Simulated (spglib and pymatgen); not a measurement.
```
CELL_PARAMETERS angstrom
      7.61302    -1.77903     0.00000
      7.61302     1.77903     0.00000
     -5.67472     0.00000     7.50344
ATOMIC_POSITIONS crystal
  V  0.36560 0.36560 0.57790
  V  0.63440 0.63440 0.42210
  V  0.14690 0.14690 0.14990
  V  0.85310 0.85310 0.85010
  Ag 0.11520 0.11520 0.72220
  Ag 0.88480 0.88480 0.27780
  O  0.50030 0.50030 0.68850
  O  0.49970 0.49970 0.31150
  O  0.31830 0.31830 0.35640
  O  0.68170 0.68170 0.64360
  O  0.17840 0.17840 0.01360
  O  0.82160 0.82160 0.98640
  O  0.00000 0.00000 0.00000
  O  0.65380 0.65380 0.21820
  O  0.34620 0.34620 0.78180
  O  0.16590 0.16590 0.40980
  O  0.83410 0.83410 0.59020
```

**Question.** Give the reciprocal lattice vectors (with 2π) and the volume of the Brillouin zone.

**Answer.** rows in 1/Å:
```
 0.4127  -1.7659   0.3121
 0.4127   1.7659   0.3121
 0.0000   0.0000   0.8374
```

Zone volume 1.220 Å⁻³.

**Question.** How many irreducible k-points remain of a Γ-centred 7×7×3 mesh, with time reversal?

**Answer.** 44 of 147.

Structure: Materials Project mp-19402, relaxed with DFT. (spglib and pymatgen; tolerance 0.01 Å.)
